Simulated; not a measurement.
The lowest singlet and triplet of C2H2 (SMILES [C]=C); geometries from B3LYP-D3(BJ)/def2-TZVP, each state relaxed from the structure named, with no frequency check.
Singlet (charge 0, multiplicity 1):
```xyz
4

C      0.816    -0.009     0.000
C     -0.474     0.005     0.000
H     -1.015     0.949    -0.001
H     -1.036    -0.926     0.001
```

A positive gap puts the triplet lower; no zero-point energy. R- takes a restricted singlet. U- takes an unrestricted singlet (broken symmetry where lower, unprojected). The triplet is unrestricted in single-reference levels. Active spaces average the two states.

Frozen-core correlation.

Run with Gaussian orbitals. Each number belongs to the level named beside it.

```json
[
 {"level": "U-B2PLYP/def2-TZVPP", "gap E(singlet) − E(triplet), vertical, at the singlet's geometry (kJ/mol)": "-199.7"},
 {"level": "U-MP2/cc-pVDZ (spin-contaminated)", "gap E(singlet) − E(triplet), vertical, at the singlet's geometry (kJ/mol)": "-185.2"},
 {"level": "U-MP2/cc-pVTZ (spin-contaminated)", "gap E(singlet) − E(triplet), vertical, at the singlet's geometry (kJ/mol)": "-199.0"},
 {"level": "R-SCS-MP2/cc-pVDZ", "gap E(singlet) − E(triplet), vertical, at the singlet's geometry (kJ/mol)": "?"},
 {"level": "R-CCSD/cc-pVTZ", "gap E(singlet) − E(triplet), vertical, at the singlet's geometry (kJ/mol)": "-188.8"},
 {"level": "R-CCSD(T)/cc-pVDZ", "gap E(singlet) − E(triplet), vertical, at the singlet's geometry (kJ/mol)": "-183.2"},
 {"level": "R-CCSD(T)/cc-pVQZ", "gap E(singlet) − E(triplet), vertical, at the singlet's geometry (kJ/mol)": "-197.2"},
 {"level": "FIC-NEVPT4(SD) on SA-CASSCF(4,4)/cc-pVQZ", "gap E(singlet) − E(triplet), vertical, at the singlet's geometry (kJ/mol)": "-198.8"},
 {"level": "FIC-MRCISD+Q on SA-CASSCF(4,4)/cc-pVQZ", "gap E(singlet) − E(triplet), vertical, at the singlet's geometry (kJ/mol)": "-197.7"}
]
```

### Question
Some entries are withheld; supply them.

### Answer

- R-SCS-MP2/cc-pVDZ, gap E(singlet) − E(triplet), vertical, at the singlet's geometry (kJ/mol): -216.4

Doubts at one or more of the structures used: a restricted determinant that unrestricted orbitals would lower (R-SCS-MP2/cc-pVDZ, R-CCSD/cc-pVTZ, R-CCSD(T)/cc-pVDZ, R-CCSD(T)/cc-pVQZ); a spin-contaminated determinant (R-SCS-MP2/cc-pVDZ, R-CCSD/cc-pVTZ, R-CCSD(T)/cc-pVDZ, R-CCSD(T)/cc-pVQZ); T1 above 0.05 (R-CCSD/cc-pVTZ, R-CCSD(T)/cc-pVQZ).
